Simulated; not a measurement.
DFT, PBE, plane waves, the program's default PAW files: BaCd2, atoms displaced (from the phase in space group 74, mp-11266) (Cd4Ba2), 6 atoms. Basis and mesh were picked for this test and aren't claimed converged.

```
Quantity                                                         Result
------------------------------  ---------------------------------------
cell                            6.58, 6.58, 6.58 Å; 132.6, 100.9, 97.7°
distance to the nearest atom                             2.97 to 3.54 Å
task                                                                 md
k mesh                                                            4×4×4
hamiltonian.xc                                                      pbe
kind of files                                                       paw
scf.occupations.method                                      fermi_dirac
scf.occupations.width                                            0.1 eV
output.forces                                                      true
md.timestep                                                        1 fs
md.n_steps                                                           12
md.ensemble                                                         nve
md.temperature                                                    300 K
md.initial_velocities                                 maxwell_boltzmann
md.seed                                                               7
binding of workers (--pin)                                          off
k-point pools (--kpoint-pools)                                        1
memory maximum (--max-ram)                                         8GiB
accuracy                                               medium (default)
basis.precision                                          auto (default)
basis.xc_grid                                               2 (default)
scf.mixing.preconditioner                                auto (default)
scf.convergence.dr2_threshold                           6e-09 (default)
scf.lower_state_search                                  light (default)
k-points after symmetry                                              36
bands at the start                                                   60
electrons                                                           100
plane waves at Γ                                                   3725
cutoff (eV)                                                         420
FFT grid                                                       45×45×45
symmetry operations                                                   1
```

One run each.

All on 4 threads. Base settings, kept where nothing else is said: scf.eigensolver.kind = auto (default), scf.mixing.algorithm = auto (default) (md.density_extrapolation not set). The settings tried:
- the base settings
- md.density_extrapolation = none
- scf.eigensolver.kind = davidson
- scf.mixing.algorithm = anderson
- md.density_extrapolation = transplant
- md.density_extrapolation = second_order
- scf.mixing.algorithm = broyden

**Question.** Which settings need the fewest SCF iterations (all cycles of the run, searches included), which the most, and do any fail to converge?

**Answer.** Fewest SCF iterations (all cycles of the run, searches included): md.density_extrapolation = second_order (39). Most among those that reach the base run's result: md.density_extrapolation = none (103). All converged.

| setting | SCF iterations (all cycles of the run, searches included) | applications of H to a band | end |
|---|---|---|---|
| md.density_extrapolation = second_order | 39 | 259611 | converged |
| scf.eigensolver.kind = davidson | 57 | 446279 | converged |
| the base settings | 58 | 311175 | converged |
| scf.mixing.algorithm = broyden | 58 | 321360 | converged |
| scf.mixing.algorithm = anderson | 58 | 322118 | converged |
| md.density_extrapolation = transplant | 67 | 353225 | converged |
| md.density_extrapolation = none | 103 | 511367 | converged |

An iteration's cost differs between solvers, so these counts don't give the time.

Keys are those of the program.
